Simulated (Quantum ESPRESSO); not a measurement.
Quantum ESPRESSO run on the (001) slab of AlCo (cut from a parent of space group no. 221; 6 atoms in the cell): self-consistent single point.

Method: PBE, PSlibrary ultrasoft (PBE) pseudopotentials (plane waves; Quantum ESPRESSO).

The change in words: lattice scaled in the plane by 0.98. Reference geometry:
```
CELL_PARAMETERS angstrom
      2.77485     0.00000     0.00000
      0.00000     2.77485     0.00000
      0.00000     0.00000    23.04850
ATOMIC_POSITIONS crystal
  Al 0.00000 0.00000 0.40826
  Al 0.00000 0.00000 0.53058
  Al 0.00000 0.00000 0.65291
  Co 0.50000 0.50000 0.34709
  Co 0.50000 0.50000 0.46942
  Co 0.50000 0.50000 0.59174
```

Reference input (self-consistent single point, DFT, PBE, plane waves, PSlibrary ultrasoft (PBE) pseudopotentials): ecutwfc = 50 Ry; ecutrho = 300 Ry; occupations = smearing; smearing = gaussian; degauss = 0.0099958 Ry; potentials = {Al: Al.pbe-n-rrkjus_psl.1.0.0.UPF, Co: Co.pbe-n-rrkjus_psl.1.0.0.UPF}; K_POINTS = automatic 12 12 1 0 0 0; conv_thr = 1e-10 Ry; mixing_beta = 0.4. This run's input differs from it in these lines:

```diff
@@ -26,8 +26,8 @@
 ATOMIC_POSITIONS {alat}
-Al    0.0000000000    0.0000000000    3.3910666491
-Al    0.0000000000    0.0000000000    4.4071149637
-Al    0.0000000000    0.0000000000    5.4231715846
-Co    0.5000000000    0.5000000000    2.8830341856
-Co    0.5000000000    0.5000000000    3.8990908064
-Co    0.5000000000    0.5000000000    4.9151391211
+Al    0.0000000000    0.0000000000    3.4602720146
+Al    0.0000000000    0.0000000000    4.4970559862
+Al    0.0000000000    0.0000000000    5.5338484336
+Co    0.5000000000    0.5000000000    2.9418715530
+Co    0.5000000000    0.5000000000    3.9786640004
+Co    0.5000000000    0.5000000000    5.0154479721
 K_POINTS {automatic}
@@ -35,4 +35,4 @@
 CELL_PARAMETERS {bohr}
-   5.2437122061     0.0000000000     0.0000000000
-   0.0000000000     5.2437122061     0.0000000000
+   5.1388380754     0.0000000000     0.0000000000
+   0.0000000000     5.1388380754     0.0000000000
    0.0000000000     0.0000000000    43.5553525834
```

The program printed (abridged):

```
     Self-consistent Calculation

     iteration #  1     ecut=    50.00 Ry     beta= 0.40

     negative rho (up, down):  1.588E-04 0.000E+00

     total energy              =    -241.45805756 Ry
     estimated scf accuracy    <       3.95528186 Ry

     iteration #  2     ecut=    50.00 Ry     beta= 0.40

     total energy              =    -229.83986635 Ry
     estimated scf accuracy    <     426.18756309 Ry

     iteration #  3     ecut=    50.00 Ry     beta= 0.40

     total energy              =    -242.81607181 Ry
     estimated scf accuracy    <       6.23218785 Ry

   [... 24 blocks of this kind left out ...]

     iteration # 28     ecut=    50.00 Ry     beta= 0.40

     negative rho (up, down):  2.220E-04 0.000E+00

     total energy              =    -243.56294939 Ry
     estimated scf accuracy    <          1.5E-10 Ry

     iteration # 29     ecut=    50.00 Ry     beta= 0.40

     negative rho (up, down):  2.219E-04 0.000E+00
     End of self-consistent calculation

     the Fermi energy is     2.4171 ev

!    total energy              =    -243.56294939 Ry
     estimated scf accuracy    <          5.5E-11 Ry
     smearing contrib. (-TS)   =      -0.00393615 Ry
     internal energy E=F+TS    =    -243.55901324 Ry

     convergence has been achieved in  29 iterations

     negative rho (up, down):  2.219E-04 0.000E+00

     Forces acting on atoms (cartesian axes, Ry/au):

     atom    1 type  1   force =     0.00000000    0.00000000   -0.03446692
     atom    2 type  1   force =     0.00000000    0.00000000   -0.01519826
     atom    3 type  1   force =     0.00000000    0.00000000    0.02831976
     atom    4 type  2   force =     0.00000000    0.00000000   -0.01052760
     atom    5 type  2   force =     0.00000000    0.00000000    0.00589702
   [... lines left out ...]
     Total force =     0.055148     Total SCF correction =     0.000008
   [... lines left out ...]

     negative rho (up, down):  2.219E-04 0.000E+00
          total   stress  (Ry/bohr**3)                   (kbar)     P=       52.28
   0.00033831   0.00000000   0.00000000           49.77        0.00        0.00
   0.00000000   0.00033831   0.00000000            0.00       49.77        0.00
   0.00000000   0.00000000   0.00038965            0.00        0.00       57.32

   JOB DONE.
```

The run converged in 29 iterations. Against the reference run the free energy goes up by 24.9 meV/atom and the largest force goes from 0.919 to 0.886 eV/Å. The full log also holds: “c_bands:  1 eigenvalues not converged”.

The starting cell comes from a database of computed structures (which also holds hypothetical and non-ambient phases and stackings), without a prior relaxation at this level. The slab is cut from that crystal, and its faces are unrelaxed. Its lattice was rescaled in the plane by a random factor within 2.5 % of one. For this run, on top of that: lattice scaled in the plane by 0.98. Spin polarisation is off. The two faces of this cut differ, and no dipole correction was used.

Cost on one core of a shared machine: roughly 3 min.
